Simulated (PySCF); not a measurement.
A series of substituents X on one scaffold: formyl-X. Isolated molecules, 0 K electronic values unless said otherwise. One relaxed conformer stands for each flexible species; it need not be the lowest. Strings in code marks are SMILES.

Excitations are Tamm–Dancoff values on a coarser integration grid. The basis has no diffuse functions, so Rydberg states are missing or too high.

A: X = mercapto
B: X = cyanomethyl (`C(CC=O)#N`)
C: X = germyl (`[GeH3][CH]=O`)
D: X = borono
E: X = hydroxy (`O=CO` (O–C–O–H torsion 0°))
F: X = dimethylamino (`CN(C)C=O` (C–N–C–O torsion 0°))

Problem. Put the candidates in order of HOMO–LUMO gap, lowest first, for PBE-D3(BJ)/def2-TZVP // B3LYP-D3(BJ)/def2-TZVP run with PySCF.

Solution. D (2.73 eV), C (3.01 eV), B (3.92 eV), A (4.34 eV), F (5.35 eV), E (5.53 eV)
